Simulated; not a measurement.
Defect migration in Ti2GeC (P6_3/mmc): Ge vacancy, neutral cell. Level of theory: PBE, PAW (plane waves to 420 eV).

Cell of 72 host sites held at the relaxed PBE lattice; a 2×2×1 k-point mesh through Γ; Fermi-Dirac width 0.10 eV, spin-restricted; finite-size errors left in. Energies are static. Forms of the defect that were not tried may lie lower.

Barriers: single points on a 3×3×3 k-point mesh shifted by half a step along c at the bands' geometries.

The step: a nearby Ge atom hops onto the vacant site. Atoms about the jump, Cartesian Å from the middle of the jump, before and after:

```csv
atom,x0,y0,z0,x1,y1,z1
Ge1,-1.45,0.00,0.00,1.45,0.00,0.00
Ti2,-0.01,0.89,-2.11,0.01,0.89,-2.11
Ti3,-0.01,0.89,2.11,0.01,0.89,2.11
Ge4,0.06,-2.61,0.00,-0.06,-2.61,0.00
Ti5,1.54,-1.81,2.11,1.54,-1.79,2.09
Ti6,1.54,-1.81,-2.11,1.54,-1.79,-2.09
Ti7,-1.54,-1.79,-2.09,-1.55,-1.81,-2.11
Ti8,-1.54,-1.79,2.09,-1.55,-1.81,2.11
Ge9,0.04,2.58,0.00,-0.04,2.58,0.00
```

**Question.** Where do these atoms stand at the saddle point, and how high is it?

**Answer.** 
```json
[
 {"atom": "Ge1", "x": "0.00", "y": "-0.34", "z": "0.00"},
 {"atom": "Ti2", "x": "0.00", "y": "0.92", "z": "-2.21"},
 {"atom": "Ti3", "x": "0.00", "y": "0.92", "z": "2.21"},
 {"atom": "Ge4", "x": "-0.01", "y": "-2.90", "z": "0.00"},
 {"atom": "Ti5", "x": "1.51", "y": "-1.78", "z": "2.08"},
 {"atom": "Ti6", "x": "1.51", "y": "-1.79", "z": "-2.08"},
 {"atom": "Ti7", "x": "-1.52", "y": "-1.78", "z": "-2.08"},
 {"atom": "Ti8", "x": "-1.52", "y": "-1.78", "z": "2.08"},
 {"atom": "Ge9", "x": "0.00", "y": "2.62", "z": "0.00"}
]
```
It lies 0.73 eV above the start and 0.73 eV above the end. The saddle point's order was not checked, and it lies on a symmetry element of the cell, where a band can be held.
